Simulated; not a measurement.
composition Cu11Sn, cell Cu44Sn4, first heated far above this temperature, then brought to it [in the run: it was liquid; mean temperature 1346 K (target 1300 K); density 7.71 g/cm³, volume +5 % from the start cell's; mean pressure 0.8 GPa against a target of 0; one k-point, which a denser mesh shifts by -0.1 GPa in pressure and 0.06 eV/Å in forces]. The atoms began on random sites, so units and networks may differ from a laboratory melt's.

Q: Sketch as numbers the mass-weighted velocity spectrum (vibrational or phonon density of states, unit area over THz) that PBE gives.

A: 
```json
[
 {"f (THz)": "0.2", "total": "0.083", "Cu": "0.076", "Sn": "0.008"},
 {"f (THz)": "0.7", "total": "0.10", "Cu": "0.087", "Sn": "0.014"},
 {"f (THz)": "1.3", "total": "0.13", "Cu": "0.11", "Sn": "0.014"},
 {"f (THz)": "1.8", "total": "0.14", "Cu": "0.12", "Sn": "0.016"},
 {"f (THz)": "2.3", "total": "0.16", "Cu": "0.14", "Sn": "0.015"},
 {"f (THz)": "2.9", "total": "0.15", "Cu": "0.14", "Sn": "0.012"},
 {"f (THz)": "3.4", "total": "0.16", "Cu": "0.15", "Sn": "0.013"},
 {"f (THz)": "4.0", "total": "0.16", "Cu": "0.15", "Sn": "0.012"},
 {"f (THz)": "4.5", "total": "0.14", "Cu": "0.13", "Sn": "0.009"},
 {"f (THz)": "5.0", "total": "0.14", "Cu": "0.13", "Sn": "0.008"},
 {"f (THz)": "5.6", "total": "0.13", "Cu": "0.12", "Sn": "0.005"},
 {"f (THz)": "6.1", "total": "0.11", "Cu": "0.10", "Sn": "0.004"},
 {"f (THz)": "6.6", "total": "0.088", "Cu": "0.085", "Sn": "0.003"},
 {"f (THz)": "7.2", "total": "0.058", "Cu": "0.056", "Sn": "0.002"},
 {"f (THz)": "7.7", "total": "0.040", "Cu": "0.039", "Sn": "0.001"},
 {"f (THz)": "8.3", "total": "0.028", "Cu": "0.027", "Sn": "0.001"},
 {"f (THz)": "8.8", "total": "0.017", "Cu": "0.017", "Sn": "0.001"},
 {"f (THz)": "9.3", "total": "0.011", "Cu": "0.011", "Sn": "0.000"},
 {"f (THz)": "9.9", "total": "0.009", "Cu": "0.008", "Sn": "0.000"},
 {"f (THz)": "10.4", "total": "0.007", "Cu": "0.007", "Sn": "0.000"},
 {"f (THz)": "10.9", "total": "0.005", "Cu": "0.005", "Sn": "0.000"},
 {"f (THz)": "11.5", "total": "0.003", "Cu": "0.003", "Sn": "0.000"},
 {"f (THz)": "12.0", "total": "0.003", "Cu": "0.003", "Sn": "0.000"},
 {"f (THz)": "12.5", "total": "0.002", "Cu": "0.002", "Sn": "0.000"},
 {"f (THz)": "13.1", "total": "0.002", "Cu": "0.002", "Sn": "0.000"}
]
```
Each row is the mean over a bin 0.5 THz wide; the run resolves 0.5 THz.
